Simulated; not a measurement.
Z-matrix (Å, degrees):
```
Si
C 1 1.7501
H 2 1.0840 1 122.64
H 2 1.0844 3 115.45 1 179.99
C 1 1.7501 2 123.35 3 179.98
H 5 1.0840 1 122.64 2 -179.99
H 5 1.0844 6 115.45 1 -179.99
H 1 1.4785 2 118.33 3 -0.01
```
Charge 0, spin multiplicity 2.

Computed with frozen-core CCSD(T)/def2-TZVPP // PBE0-D3(BJ)/def2-TZVP.

| Property | Result |
|---|---|
| HF energy | -367.53845 Ha |
| MP2 correlation energy | -0.41548 Ha |

Question: Estimate the CCSD correlation energy, the (T) correction, the total energy and the T1 diagnostic.

Answer: 
| Item | Value |
|---|---|
| CCSD correlation energy | -0.46582 Ha |
| (T) correction | -0.02046 Ha |
| CCSD(T) total energy | -368.02473 Ha |
| T1 diagnostic | 0.036 |
